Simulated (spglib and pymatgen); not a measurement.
# LiCaNiF6 in P-31c

Space group P-31c (No. 163); a = b = 5.1480 Å, c = 9.8702 Å, α = β = 90.00°, γ = 120.00°

```
atom  site  symmetry       x       y       z
----  ----  --------  ------  ------  ------
Li      2c       3.2  0.3333  0.6667  0.2500
Ca      2b      -3..  0.0000  0.0000  0.0000
Ni      2d       3.2  0.6667  0.3333  0.2500
F      12i         1  0.3668  0.0189  0.1403
```

All Li atoms are moved by 0.15 Å along [001], the rest is kept.

### Question
Give the symmetry of the changed crystal and its independent sites.

### Answer
Trigonal, point group 3m (order 6, from 12), Pearson symbol hP18. (No energy is implied.) Sites in one of the equivalent settings:

Space group P31c (No. 159); a = 5.1480 Å, b = 5.1480 Å, c = 9.8702 Å, α = 90.00°, β = 90.00°, γ = 120.00°

```tsv
atom	site	symmetry	x	y	z
Li	2b	3..	0.3333	0.6667	0.2652
Ca	2a	3..	0.0000	0.0000	0.0000
Ni	2b	3..	0.6667	0.3333	0.2500
F	6c	1	0.3668	0.0189	0.1403
F	6c	1	0.6521	0.0189	0.3597
```

Coordinates from mp-559584 of the Materials Project (computed, not measured). Analysis: spglib and pymatgen, 0.01 Å.
